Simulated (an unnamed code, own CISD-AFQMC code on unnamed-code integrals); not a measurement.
CH2S, SMILES `C=S` (excited triplet) (charge 0, multiplicity 3). This triplet is an excited state, 1.88 eV above the relaxed singlet at the level composite: frozen-core CCSD(T) with HF/cc-pVQZ and the correlation energy extrapolated as X^-3 from cc-pVTZ and cc-pVQZ, plus phaseless AFQMC minus CCSD(T) in cc-pVTZ // B3LYP-D3(BJ)/def2-TZVP (unnamed code).

Cartesian coordinates (Å):
SMILES: S=C
```xyz
4

C     -0.1477     0.0113     0.1948
S      1.5129    -0.1334     0.4241
H     -0.5805     0.9808    -0.0156
H     -0.7616    -0.8772     0.1230
```
Charge 0, spin multiplicity 3.

Frozen-core correlation energies in cc-pVDZ at a geometry from B3LYP-D3(BJ)/def2-TZVP, on an HF energy of -436.49656 Ha (<S^2> = 2.02). Wave-function levels are from the unnamed code, the walk from an own CISD-AFQMC code on the unnamed code integrals (time step 0.005/Ha, trial state from CCSD amplitudes, largest double 0.04).

| level | correlation energy (mHa) |
|---|---|
| MP2 | -227.6 |
| CCSD | -261.2 |
| CCSD(T) | -268.3 |
| CCSDT(Q) | -269.7 |

What correlation energy does phaseless AFQMC give, and where does it lie among these levels?

-269.4 ± 0.3 mHa (one standard error). AFQMC minus each level: MP2 -41.8 mHa, CCSD -8.2 mHa, CCSD(T) -1.2 mHa, CCSDT(Q) +0.2 mHa.
